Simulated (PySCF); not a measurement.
PySCF job for Si(CCH)2(H)(OH) (C₄H₄OSi), SMILES C#C[SiH](O)C#C, PBE-D3(BJ)/def2-SVP. Coordinates come from a PBE-D3(BJ)/def2-SVP optimisation. This is a generated structure with no PubChem entry under its InChIKey; it may be hypothetical. The values are those of a single conformer.

```python
import numpy as np
from pyscf import gto, scf, dft, df
from pyscf.hessian import thermo

mol = gto.M(
    atom='''
    Si   -0.43026706    0.47498279    0.00000000
    O     0.42737069    1.91373400   -0.00000001
    C    -0.04137451   -0.54458368    1.48175590
    C     0.22238839   -1.20995287    2.48090445
    C    -0.04137451   -0.54458368   -1.48175589
    C     0.22238838   -1.20995287   -2.48090445
    H    -1.86709931    0.87485365    0.00000000
    H     1.39593895    1.81616980   -0.00000001
    H     0.45188356   -1.79810796    3.36040114
    H     0.45188356   -1.79810798   -3.36040112
    ''',
    basis='def2-SVP',
    charge=0,
    spin=0,
    max_memory=1600,
    verbose=3,
)
mf = dft.RKS(mol, xc='pbe').density_fit(auxbasis='def2-universal-jkfit')
mf.disp = 'd3bj'
mf.grids.level = 3
mf.conv_tol = 1e-11
mf.max_cycle = 100
mf.kernel()

# [left out here: the lines that compute and print the analytic Hessian (its translational invariance restored by hand, since the grid's response is missing), thermochemistry and intensities]
```

Log of the run:

```
converged SCF energy = -518.775502606872

WARN: DFTD3 does not support analytical Hessian, using finite difference


WARN: Mole.unit (angstrom) is changed to Bohr

Mode                                 0                   1                   2
Irrep
Freq [cm^-1]                       90.4938            130.7103            140.8298
Reduced mass [au]                   4.2511              2.1788              4.0172
Force const [Dyne/A]                0.0205              0.0219              0.0469
Char temp [K]                     130.2005            188.0630            202.6227
Normal mode                   x     y     z       x     y     z       x     y     z
       0  Si                 0.01 -0.06  0.00   -0.00  0.00 -0.04    0.07 -0.01 -0.00
       1   O                 0.01 -0.06 -0.00    0.00 -0.00  0.13   -0.08  0.08  0.00
       2   C                 0.01 -0.01  0.03   -0.04 -0.01 -0.04    0.09  0.00  0.01
       3   C                -0.02  0.11  0.12    0.05  0.07 -0.01   -0.10 -0.04  0.03
       4   C                 0.01 -0.01 -0.03    0.04  0.01 -0.04    0.09  0.00 -0.01
       5   C                -0.02  0.11 -0.12   -0.05 -0.07 -0.01   -0.10 -0.04 -0.03
       6   H                 0.01 -0.07  0.00   -0.00  0.00 -0.14    0.04 -0.13 -0.00
       7   H                 0.01 -0.06 -0.00    0.00 -0.00  0.58   -0.07  0.20  0.00
       8   H                -0.04  0.21  0.19    0.11  0.14  0.01   -0.24 -0.07  0.04
       9   H                -0.04  0.21 -0.19   -0.11 -0.14  0.01   -0.24 -0.07 -0.04
Mode                                 3                   4                   5
Irrep
Freq [cm^-1]                      212.8164            240.6956            347.1080
Reduced mass [au]                   2.4846              2.1888              5.0517
Force const [Dyne/A]                0.0663              0.0747              0.3586
Char temp [K]                     306.1954            346.3074            499.4111
Normal mode                   x     y     z       x     y     z       x     y     z
       0  Si                -0.00  0.00 -0.00   -0.00  0.00 -0.00    0.00 -0.00  0.03
       1   O                 0.00  0.00  0.07    0.00 -0.00  0.04    0.00 -0.00 -0.13
       2   C                 0.05 -0.10 -0.08   -0.14 -0.00  0.03   -0.07 -0.13 -0.02
       3   C                -0.02  0.05  0.04    0.05  0.01 -0.02    0.02 -0.01  0.04
       4   C                -0.05  0.10 -0.08    0.14  0.00  0.03    0.07  0.13 -0.02
       5   C                 0.02 -0.05  0.04   -0.05 -0.01 -0.02   -0.02  0.01  0.04
       6   H                -0.00  0.00  0.13   -0.00  0.00 -0.14   -0.00 -0.00  0.04
       7   H                 0.00 -0.00 -0.48   -0.00 -0.00 -0.55    0.00 -0.00  0.30
       8   H                -0.07  0.17  0.13    0.20  0.01 -0.05    0.09  0.08  0.09
       9   H                 0.07 -0.17  0.13   -0.20 -0.01 -0.05   -0.09 -0.08  0.09
Mode                                 6                   7                   8
Irrep
Freq [cm^-1]                      373.6536            402.6641            581.7250
Reduced mass [au]                   6.0284              6.0319              8.1979
Force const [Dyne/A]                0.4959              0.5762              1.6345
Char temp [K]                     537.6043            579.3440            836.9727
Normal mode                   x     y     z       x     y     z       x     y     z
       0  Si                -0.03 -0.03 -0.00   -0.08  0.01  0.00   -0.07  0.08 -0.00
       1   O                 0.01 -0.06  0.00    0.02 -0.06 -0.00    0.03  0.06  0.00
       2   C                 0.04  0.14  0.11    0.12  0.00 -0.10    0.05 -0.07  0.06
       3   C                -0.00 -0.03  0.01   -0.03  0.03 -0.04    0.02 -0.06  0.10
       4   C                 0.04  0.14 -0.11    0.12  0.00  0.10    0.05 -0.07 -0.06
       5   C                -0.00 -0.03 -0.01   -0.03  0.03  0.04    0.02 -0.06 -0.10
       6   H                -0.05 -0.10 -0.00   -0.09 -0.02  0.00   -0.05  0.14 -0.00
       7   H                 0.00 -0.15 -0.00    0.01 -0.23  0.00    0.02 -0.10 -0.00
       8   H                -0.03 -0.15 -0.07   -0.13  0.06  0.00    0.02 -0.06  0.10
       9   H                -0.03 -0.15  0.07   -0.13  0.06 -0.00    0.02 -0.06 -0.10
Mode                                 9                  10                  11
Irrep
Freq [cm^-1]                      650.7120            694.5139            695.7520
Reduced mass [au]                   5.1233              1.2978              1.2854
Force const [Dyne/A]                1.2781              0.3688              0.3666
Char temp [K]                     936.2297            999.2509           1001.0322
Normal mode                   x     y     z       x     y     z       x     y     z
       0  Si                 0.00 -0.00 -0.12   -0.00  0.00 -0.01    0.00 -0.00 -0.00
       1   O                -0.00 -0.00  0.01    0.00  0.00  0.00   -0.00 -0.01  0.00
       2   C                 0.03 -0.04  0.07    0.02 -0.03 -0.02    0.02 -0.02 -0.02
       3   C                 0.02 -0.06  0.08   -0.04  0.06  0.06   -0.05  0.06  0.05
       4   C                -0.03  0.04  0.07   -0.02  0.03 -0.02    0.02 -0.02  0.02
       5   C                -0.02  0.06  0.08    0.04 -0.06  0.06   -0.05  0.06 -0.05
       6   H                 0.00 -0.00 -0.34   -0.00  0.00 -0.07    0.00 -0.01 -0.00
       7   H                -0.00  0.00 -0.04   -0.00 -0.00 -0.01    0.00  0.02 -0.00
       8   H                -0.00 -0.03  0.12    0.30 -0.41 -0.34    0.30 -0.41 -0.35
       9   H                 0.00  0.03  0.12   -0.30  0.41 -0.34    0.30 -0.40  0.35
Mode                                12                  13                  14
Irrep
Freq [cm^-1]                      707.8950            708.1280            772.8284
Reduced mass [au]                   1.2935              1.2919              1.3095
Force const [Dyne/A]                0.3819              0.3817              0.4608
Char temp [K]                    1018.5033           1018.8386           1111.9281
Normal mode                   x     y     z       x     y     z       x     y     z
       0  Si                 0.00 -0.00  0.00    0.00 -0.00 -0.00    0.01 -0.02  0.00
       1   O                 0.00  0.00 -0.00    0.00  0.00  0.00    0.04  0.11 -0.00
       2   C                 0.03  0.02  0.00    0.03  0.02  0.00   -0.02 -0.01 -0.00
       3   C                -0.08 -0.05 -0.01   -0.08 -0.05 -0.01   -0.00  0.00 -0.01
       4   C                -0.03 -0.02  0.00    0.03  0.02 -0.00   -0.02 -0.01  0.00
       5   C                 0.08  0.05 -0.01   -0.08 -0.05  0.01   -0.00  0.00  0.01
       6   H                 0.00  0.00  0.01    0.01  0.02 -0.00   -0.16 -0.61 -0.00
       7   H                 0.00  0.00  0.01    0.00  0.02 -0.00   -0.01 -0.59 -0.00
       8   H                 0.52  0.32  0.07    0.52  0.32  0.08    0.03  0.01 -0.01
       9   H                -0.52 -0.32  0.07    0.52  0.32 -0.08    0.03  0.01  0.01
Mode                                15                  16                  17
Irrep
Freq [cm^-1]                      786.6321            858.0944            894.9951
Reduced mass [au]                   1.2391              1.5654              2.3448
Force const [Dyne/A]                0.4517              0.6791              1.1066
Char temp [K]                    1131.7884           1234.6069           1287.6987
Normal mode                   x     y     z       x     y     z       x     y     z
       0  Si                -0.00 -0.00 -0.07    0.01  0.08 -0.00   -0.07 -0.08  0.00
       1   O                 0.00  0.00  0.01    0.00 -0.10 -0.00    0.11  0.09  0.00
       2   C                -0.03  0.01  0.02   -0.01 -0.01  0.00    0.01  0.01 -0.00
       3   C                 0.00 -0.01  0.02    0.00 -0.01  0.01   -0.00  0.01 -0.01
       4   C                 0.03 -0.01  0.02   -0.01 -0.01 -0.00    0.01  0.01  0.00
       5   C                -0.00  0.01  0.02    0.00 -0.01 -0.01   -0.00  0.01  0.01
       6   H                -0.00 -0.00  0.89   -0.20 -0.66  0.00   -0.08 -0.15 -0.00
       7   H                -0.00 -0.00  0.04    0.03  0.38  0.00    0.15  0.59 -0.00
       8   H                 0.04 -0.04 -0.01    0.01  0.01  0.02   -0.02 -0.00 -0.01
       9   H                -0.04  0.04 -0.01    0.01  0.01 -0.02   -0.02 -0.00  0.01
Mode                                18                  19                  20
Irrep
Freq [cm^-1]                     2084.6468           2085.1327           2230.3578
Reduced mass [au]                   5.9395              5.9340              1.0412
Force const [Dyne/A]               15.2077             15.2007              3.0517
Char temp [K]                    2999.3426           3000.0418           3208.9883
Normal mode                   x     y     z       x     y     z       x     y     z
       0  Si                 0.00 -0.01  0.00   -0.00  0.00  0.01    0.03 -0.01  0.00
       1   O                 0.00 -0.00 -0.00   -0.00 -0.00  0.00    0.00 -0.00 -0.00
       2   C                -0.03  0.08 -0.12   -0.03  0.08 -0.12    0.00 -0.00  0.00
       3   C                 0.03 -0.06  0.10    0.03 -0.06  0.10   -0.00  0.00 -0.00
       4   C                -0.03  0.08  0.12    0.03 -0.08 -0.12    0.00 -0.00 -0.00
       5   C                 0.03 -0.06 -0.10   -0.03  0.06  0.10   -0.00  0.00  0.00
       6   H                -0.02  0.00  0.00    0.00 -0.00  0.01   -0.94  0.26  0.00
       7   H                 0.00  0.00 -0.00   -0.00 -0.00 -0.00    0.00  0.00 -0.00
       8   H                 0.05 -0.12  0.17    0.05 -0.12  0.18   -0.00  0.00 -0.00
       9   H                 0.05 -0.12 -0.17   -0.05  0.12  0.18   -0.00  0.00  0.00
Mode                                21                  22                  23
Irrep
Freq [cm^-1]                     3388.7419           3388.9696           3760.1021
Reduced mass [au]                   1.1570              1.1567              1.0666
Force const [Dyne/A]                7.8283              7.8275              8.8851
Char temp [K]                    4875.6450           4875.9727           5409.9497
Normal mode                   x     y     z       x     y     z       x     y     z
       0  Si                 0.00 -0.00  0.00   -0.00  0.00  0.00    0.00 -0.00  0.00
       1   O                -0.00  0.00 -0.00    0.00 -0.00 -0.00    0.06 -0.00 -0.00
       2   C                -0.00  0.01 -0.02    0.00 -0.01  0.02   -0.00 -0.00 -0.00
       3   C                 0.02 -0.04  0.06   -0.02  0.04 -0.06    0.00 -0.00  0.00
       4   C                 0.00 -0.01 -0.02    0.00 -0.01 -0.02   -0.00 -0.00  0.00
       5   C                -0.02  0.04  0.06   -0.02  0.04  0.06    0.00 -0.00 -0.00
       6   H                 0.00  0.00 -0.00   -0.00 -0.00 -0.00   -0.00  0.00  0.00
       7   H                 0.00 -0.00  0.00   -0.00  0.00  0.00   -0.96  0.07  0.00
       8   H                -0.14  0.36 -0.53    0.14 -0.35  0.53   -0.00  0.00 -0.00
       9   H                 0.14 -0.35 -0.53    0.14 -0.36 -0.53   -0.00  0.00  0.00
temperature 298.1500 [K]
pressure 101325.00 [Pa]
Rotational constants [GHz] 3.79793 2.11815 1.48121
Symmetry number 1
Zero-point energy (ZPE) 0.05975 [Eh]   156879.465 [J/mol]
                           tot       elec      trans        rot        vib
Entropy [J/mol/K]       361.969      0.000    165.692    115.861     80.416
Cv [J/mol/K]            115.832      0.000     12.472     12.472     90.889
Cp [J/mol/K]            124.147      0.000     20.786     12.472     90.889
Internal energy [J/mol]                      3718.434   3718.434 170475.602
Internal energy [Eh]   -518.70774  -518.77550
Enthalpy [J/mol]                             6197.391   3718.434 170475.602
Enthalpy [Eh]          -518.70680
Gibbs free energy [J/mol]                  -43203.597 -30825.571 146499.509
Gibbs free energy [Eh] -518.74790
mode   freq/cm-1   IR/(km/mol)
   1       90.49         1.092
   2      130.71        15.172
   3      140.83         1.222
   4      212.82        20.834
   5      240.70        46.277
   6      347.11        66.655
   7      373.65        37.220
   8      402.66        53.346
   9      581.72        34.224
  10      650.71        89.109
  11      694.51        21.449
  12      695.75        39.072
  13      707.89         1.786
  14      708.13        53.746
  15      772.83        39.018
  16      786.63       237.357
  17      858.09       333.150
  18      895.00        15.196
  19     2084.65        26.615
  20     2085.13        63.919
  21     2230.36        80.837
  22     3388.74        66.348
  23     3388.97        28.159
  24     3760.10        80.720
max |gradient| / (hartree/bohr): 3.9752021176674985e-05
APT charges: [ 1.8265 -0.8257 -0.5459 -0.183  -0.5459 -0.183  -0.2706  0.3008  0.2134
  0.2134]
```

The run converged.

Cost: around 100 core-seconds (rough).
